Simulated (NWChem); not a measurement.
Isomers of C$_{3}$H$_{4}$BFO, each optimised at B3LYP/6-31G* with NWChem, gas phase unless a solvent is named. Flexible species stand in one conformer each, which need not be the lowest. Pople sets run with spherical d functions. Relative energies count from the lowest isomer at each level and are electronic, without zero-point energy, on those geometries.

A: CC#CB(O)F
B: O=C1CB(F)C1
C: C=C1OCB1F

```json
[
 {"quantity": "relative energy, PBE/def2-TZVP (kcal/mol)", "A": "0.0", "B": "25.6", "C": "(withheld)"},
 {"quantity": "relative energy, B3LYP/def2-TZVP (kcal/mol)", "A": "0.0", "B": "33.0", "C": "(withheld)"},
 {"quantity": "relative energy, BLYP/def2-TZVP (kcal/mol)", "A": "0.0", "B": "33.6", "C": "(withheld)"},
 {"quantity": "dipole (D), B3LYP/6-31G*", "A": "0.71", "B": "2.00", "C": "(withheld)"}
]
```

Task: What belongs in the gaps?

Result: 
- relative energy, PBE/def2-TZVP (kcal/mol), C: 45.8
- relative energy, B3LYP/def2-TZVP (kcal/mol), C: 52.2
- relative energy, BLYP/def2-TZVP (kcal/mol), C: 51.2
- dipole (D), B3LYP/6-31G*, C: 0.82
